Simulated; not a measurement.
# Stack of 1T-SnSTe under 2H-ZrBr2, unshifted in a perpendicular field, part 4 of 4

Wanted: the out-of-plane response of the stack of 1T-SnSTe under 2H-ZrBr2, unshifted. A positive field points along +c.

Plane-wave DFT, r2SCAN-D4, built-in PAW (the session's first sound run).

So far, equivalent conductor thickness p/(ε₀AE) (Å): step 9 (response, atoms held, r2SCAN-D4) 12.7; step 12 (LDA) 12.7; step 15 (PBE) 12.7; step 18 (r2SCAN) 12.6; step 22 (HSE06) 12.6.

## (23) Varying the input

This step: plane-wave DFT, r2SCAN-D4, built-in PAW.

A run with a changed input: it repeats the earlier run at 0.1 V/Å with scf.mixing.algorithm to msr1, scf.mixing.beta to 0.05 and scf.mixing.ndim to 4.

input.yaml reads:

```yaml
crystal:
  lattice:
    - [3.7196602143, 0.0, 0.0]
    - [-1.8598301071, 3.221320239, 0.0]
    - [0.0, 0.0, 28.6184816608]
  atoms:
    - { symbol: Te, position: [0.6666666667, 0.3333333333, 0.3144820926] }
    - { symbol: Sn, position: [0.0, 0.0, 0.3814728175] }
    - { symbol: S, position: [0.3333333333, 0.6666666667, 0.432308535] }
    - { symbol: Br, position: [0.3333333333, 0.6666666667, 0.5627229094] }
    - { symbol: Zr, position: [0.0, 0.0, 0.6238968184] }
    - { symbol: Br, position: [0.3333333333, 0.6666666667, 0.6855179074] }
kpoints:
  mp_grid: { grid: [12, 12, 1] }
  band_path:
    path: [[0, 0, 0], [0.5, 0, 0], [0.33333333, 0.33333333, 0], [0, 0, 0]]
    npoints: 16
hamiltonian:
  xc: r2scan
  dispersion: d4
scf:
  occupations: { method: fermi_dirac, width: 0.02585 }
  convergence: { dr2_threshold: 1.0e-10 }
  mixing: { algorithm: msr1, beta: 0.05, ndim: 4 }
efield:
  axis: 3
  dipole_correction: true
  ramp_position: 0.9616
  ramp_width: 0.0706
  amplitude: 0.1
output:
  write_potential: true
  write_density: true
  volumetric_format: npy
```

On the command line:

```sh
> dft run input.yaml --threads 4 --pin off --max-ram 12288MiB --backend cpu --events-out ev --progress --plain --runs-dir out
```

Numbers of over 12 decimals in the logs are rounded to 6 here.

The log of the run:

```text
[...]
Crystal: 6 atoms, lattice volume = 342.913 Å³
Basis set: ecut = 500 eV, 8697 PW (Γ), exchange–correlation on 120×120×864 points (64 copies of the dense FFT grid, shifted against one another)
Bands: 38, of which v1, the nominal top of the filled ones, is band 31 counted from 1 (30 counted from 0)
Symmetry: 6 space group operations
[...]
k-points: 19 of 144 (time reversal used)
[...]
SCF iter   1: F=—  HF=-23726.238293 eV  |F-HF|=—  |Δ(HF+E_count)|=         —  Δρ=1.68e-2  dr2=4.22e1  dr2_τ=6.85e-2  ethr=1.77e-3  p=-0.008 e·Å  D=-4.33e-3 V/Å  ΔV_dip=0.12 eV  dr2_dipole=2.18e1  V_vac-E_F(+/−)=5.00/2.29 eV  ⟨swp⟩=9.9  Hψ=3704  notcnv=0  defer=3
[...]
SCF iter  16: F=-23725.424441 eV  HF=-23725.424441 eV  |F-HF|=1.46e-11  |Δ(HF+E_count)|=  1.56e-10  Δρ=4.03e-8  dr2=3.59e-11  dr2_τ=4.63e-13  ethr=1.00e-12  p=0.122 e·Å  D=6.45e-2 V/Å  ΔV_dip=-1.85 eV  dr2_dipole=3.60e-12  V_vac-E_F(+/−)=4.63/3.89 eV  ⟨swp⟩=13.3  Hψ=2550  notcnv=0
SCF 1 converged in 16 iterations: F = -23725.424441 eV  dr2 = 3.59e-11
[...]
SCF converged after 16 iterations
Free energy (F): -23725.424441 eV
[...]
Internal energy: -23725.418777 eV  (E = F + TS)
E sigma→0 (E₀):  -23725.421609 eV
Entropy (-TS):   -0.005664 eV (-0.944 meV/atom)
Fermi energy:    1.682893 eV
Dipole field:    D = 0.064506 V/Å  (p = 0.122243 e·Å, saw-weighted, corrected)
Work function:   not extracted (applied field tilts the vacuum); planar V_es + V_field profile in the machine report
[...]
--- Band table (eV; the first three rows and the last of 19) ---
  k-point 0: bands = [... 27 lower, -0.5776, 1.7058, 2.0725, 2.0725, 2.6054, 3.0449, 3.0449, 3.5376, ... 3 higher]
  k-point 1: bands = [... 27 lower, -0.6879, 1.3489, 1.6447, 1.9434, 2.9057, 3.0561, 3.0821, 3.5035, ... 3 higher]
  k-point 2: bands = [... 27 lower, -0.9683, 0.0797, 1.4300, 1.6401, 3.0627, 3.1844, 3.2109, 3.5243, ... 3 higher]
  k-point 18: bands = [... 27 lower, -2.7605, -0.8626, -0.2978, 1.7173, 2.1235, 3.2274, 4.2851, 4.5420, ... 3 higher]
```

The job ended after 35 s (4 threads of Arm Neoverse V1, shared host; peak memory 1.5 GiB; 2.3 min of CPU time).

This step gave:

* energy at zero smearing: -23725.4216 eV
* dipole along the normal: 0.1222 e·Å

Electronic bands along the path, in eV, zero at the Fermi level:

```csv
point,band 28,band 29,band 30,band 31,band 32,band 33,band 34,band 35
Γ,-2.26,0.02,0.39,0.39,0.92,1.36,1.36,1.85
halfway,-2.99,-2.33,-0.52,-0.38,1.01,1.61,1.77,2.00
M,-3.58,-2.18,-0.93,-0.78,-0.37,2.45,2.47,2.61
halfway,-3.85,-2.21,-1.99,-0.42,0.37,2.00,2.75,2.78
K,-4.44,-2.55,-1.98,0.03,0.44,1.54,2.60,2.86
halfway,-2.85,-2.27,-1.29,-0.53,1.38,1.46,2.10,2.15
Γ,-2.26,0.02,0.39,0.39,0.92,1.36,1.36,1.85
```

```csv
quantity,this run,earlier run,difference
dipole along the normal (e·Å),0.1222,0.1222,-1.3e-6
```

The dipole moves by under 0.5 % or 5e-5 e·Å. The run took 16 SCF cycles against 12.

Of the bands kept, 4 cross the Fermi level on this path.

## (24) Varying the input

Another changed input: it repeats the earlier run at 0.1 V/Å with scf.lower_state_search to standard and kpoints.mp_grid.shift to [0.5, 0.5, 0.0].

Changes to input.yaml since step 23:

```diff
@@ -13,3 +13,3 @@
 kpoints:
-  mp_grid: { grid: [12, 12, 1] }
+  mp_grid: { grid: [12, 12, 1], shift: [0.5, 0.5, 0.0] }
   band_path:
@@ -23,3 +23,3 @@
   convergence: { dr2_threshold: 1.0e-10 }
-  mixing: { algorithm: msr1, beta: 0.05, ndim: 4 }
+  lower_state_search: standard
 efield:
```

The log of the run:

```text
Warning: crystal.symmetry: narrowed to the stabiliser of the k-point mesh — unitary ops 6 → 2; excluded 4 operations that carry a point of the 12×12×1 mesh (shift [0.5, 0.5, 0]) off the mesh (the run samples exactly the mesh kpoints.mp_grid names, as under crystal.symmetry.detect: false, and its converged state has the mesh's symmetry, not the crystal's; ε∞, the Born charges and the force constants of a linear response (`dielectric:` by the response, `phonons.method: dfpt`) are averaged over those of the crystal's operations that the state keeps within a tolerance, where `mesh_tensors`, `unaveraged_element` or `gamma_mean_max_change_ev_ang2` stands beside them; [rest of the remark cut]
[...]
Crystal: 6 atoms, lattice volume = 342.913 Å³
Basis set: ecut = 500 eV, 8697 PW (Γ), exchange–correlation on 120×120×864 points (64 copies of the dense FFT grid, shifted against one another)
Bands: 38, of which v1, the nominal top of the filled ones, is band 31 counted from 1 (30 counted from 0)
Symmetry: 2 space group operations
k-points: 42 of 144 (time reversal used)
[...]
SCF iter   1: F=-23654.870733 eV  HF=-23726.244592 eV  |F-HF|=7.14e1  |Δ(HF+E_count)|=         —  Δρ=1.78e-2  dr2=4.77e1  dr2_τ=7.52e-2  ethr=1.77e-3  p=-0.008 e·Å  D=-4.33e-3 V/Å  ΔV_dip=0.12 eV  dr2_dipole=2.45e1  V_vac-E_F(+/−)=5.03/2.32 eV  ⟨swp⟩=10.0  Hψ=8372  notcnv=0  defer=1
[...]
SCF iter  17: F=-23725.424390 eV  HF=-23725.424390 eV  |F-HF|=3.27e-11  |Δ(HF+E_count)|=  2.29e-10  Δρ=6.52e-8  dr2=4.63e-11  dr2_τ=5.82e-13  ethr=1.00e-12  p=0.120 e·Å  D=6.35e-2 V/Å  ΔV_dip=-1.82 eV  dr2_dipole=6.49e-12  V_vac-E_F(+/−)=4.64/3.86 eV  ⟨swp⟩=13.5  Hψ=6168  notcnv=0
SCF 1 converged in 17 iterations: F = -23725.424390 eV  dr2 = 4.63e-11
[...]
SCF converged after 17 iterations
Free energy (F): -23725.424390 eV
[...]
Internal energy: -23725.419688 eV  (E = F + TS)
E sigma→0 (E₀):  -23725.422039 eV
Entropy (-TS):   -0.004701 eV (-0.784 meV/atom)
Fermi energy:    1.695099 eV
Dipole field:    D = 0.063457 V/Å  (p = 0.120255 e·Å, saw-weighted, corrected)
Work function:   not extracted (applied field tilts the vacuum); planar V_es + V_field profile in the machine report
[...]
--- Band table (eV; the first three rows and the last of 42) ---
  k-point 0: bands = [... 27 lower, -0.6566, 1.4707, 1.6777, 1.9190, 2.8524, 3.0590, 3.0923, 3.5230, ... 3 higher]
  k-point 1: bands = [... 27 lower, -0.9417, 0.3499, 1.4993, 1.6014, 3.0385, 3.1919, 3.2285, 3.5229, ... 3 higher]
  k-point 2: bands = [... 27 lower, -1.0922, -0.5837, 1.2266, 1.2405, 2.9046, 3.2014, 3.4547, 3.6528, ... 3 higher]
  k-point 41: bands = [... 27 lower, -1.8784, -0.5068, 0.7363, 0.9163, 1.3438, 4.0975, 4.1481, 4.2688, ... 3 higher]
```

Elapsed: 68 s, on 4 threads; peak memory 1.8 GiB; 4.5 min of CPU time.

This step gave:

```
energy at zero smearing : -23725.4220 eV
dipole along the normal : 0.1203 e·Å
```

Deep bands are left out, so band numbers here count from the lowest band kept and differ from the log's. Electronic bands along the path, in eV, zero at the Fermi level; # counts the bands kept:

```csv
point,#10,#11,#12,#13,#14,#15,#16,#17
Γ,-2.26,0.03,0.33,0.33,0.91,1.37,1.37,1.86
halfway,-3.00,-2.36,-0.52,-0.44,0.98,1.61,1.78,2.00
M,-3.59,-2.21,-0.98,-0.78,-0.39,2.45,2.47,2.61
halfway,-3.87,-2.25,-2.02,-0.42,0.34,2.00,2.75,2.79
K,-4.45,-2.57,-2.02,0.04,0.41,1.55,2.60,2.86
halfway,-2.87,-2.30,-1.34,-0.52,1.36,1.47,2.11,2.15
Γ,-2.26,0.03,0.33,0.33,0.91,1.37,1.37,1.86
```

```csv
quantity,this run,earlier run,difference
dipole along the normal (e·Å),0.1203,0.1222,-0.0020
```

It moves by -0.00199 e·Å.

Of the bands kept, 4 cross the Fermi level on this path.

## (25) What came out

| Item | Value |
| --- | --- |
| gap without field | none |
| work function, upper face | 3.99 eV |
| step between the vacuum levels | -0.577 eV |
| equivalent conductor thickness, atoms held | 12.7 Å |
| equivalent conductor thickness, LDA | 12.7 Å |
| equivalent conductor thickness, PBE | 12.7 Å |
| equivalent conductor thickness, r2SCAN | 12.6 Å |
| equivalent conductor thickness, HSE06 | 12.6 Å |

The induced dipole equals that of a perfect conductor 12.69 Å thick, while the outer atoms lie 10.62 Å apart. The two faces differ: the vacuum level above lies 0.58 eV lower than the one below. Across the functionals the thickness runs from 12.57 to 12.73 Å; those runs use a coarser k-mesh, so they are to be compared with each other. There is no gap over 0.03 eV, with or without the field. The main runs have no spin polarisation; a magnetic state could lie lower and would change these results. Spin-orbit coupling is left out, which matters for the bands of elements this heavy.

[Logs are printed without paths, hosts, clocks, repeated set-up lines and the standing remarks that a program may print on its own settings, such as how far it seeks lower states.]

[Hosts, paths, dates, database ids (printed as entryN), source tags and the programs' standing remarks are cut or masked in the printed files.]

[Maps of the electrostatic potential energy from the program leave out the sawtooth potential of an applied field or a dipole correction, so their vacuum need not be flat; planar profiles and work functions include it.]
